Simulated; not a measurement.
Gas-phase reaction in SMILES: C1=CCC1 [cyclobutene] + 4 C (CH4) → C=C (C2H4) [ethene] + 3 CC (C2H6)

Property: bond separation energy (electronic), in kcal/mol. Set-up: no spin-orbit coupling; non-relativistic; 6-31G* and kin with 6d, 5d where marked; LANL2DZ all-electron up to Ne; frozen cores in correlated levels; no dispersion term unless named; 6-311+G** with 5d. CBS marks a two-point X^-3 extrapolation of the correlation energy; Hartree-Fock from the larger set. [CCSD(T)-MP2]/basis is that difference in the basis named. Ab initio and DFT rows: single points at B3LYP-D3(BJ) geometries.

Coupled cluster is a level with limits of its own, used here on species with T1 under 0.025 (0.045 for open shells) and stable references: RI-MP2/CBS(cc-pVTZ,cc-pVQZ)+[CCSD(T)-MP2]/cc-pVTZ.

Value to compare with, RI-MP2/CBS(cc-pVTZ,cc-pVQZ)+[CCSD(T)-MP2]/cc-pVTZ: -19.7 kcal/mol.

| level | program | bond separation energy (electronic) (kcal/mol) | difference |
|---|---|---|---|
| PBE/STO-3G | unnamed code | -22.5 | -2.8 |
| PBE/3-21G | unnamed code | -23.8 | -4.1 |
| PBE/LANL2DZ | unnamed code | -18.0 | 1.7 |
| PBE/6-31G* | unnamed code | -18.1 | 1.6 |
| PBE/def2-SVP | unnamed code | -19.0 | 0.7 |
| PBE/6-311+G** | unnamed code | -18.1 | 1.6 |
| PBE/def2-TZVPD | unnamed code | -17.9 | 1.8 |

Among the 6 habitual levels, PBE/3-21G lies farthest from RI-MP2/CBS(cc-pVTZ,cc-pVQZ)+[CCSD(T)-MP2]/cc-pVTZ (-4.1 kcal/mol) and PBE/def2-SVP nearest (0.7); 4 of 6 lie above it, and their mean absolute difference is 2.1 kcal/mol, the median 1.6. One case shows no general order.

The sets are all those run for this method; left out are runs that failed, that the program found above a lower state of the same kind, or whose <S^2> lies over 0.5 above the pure value.
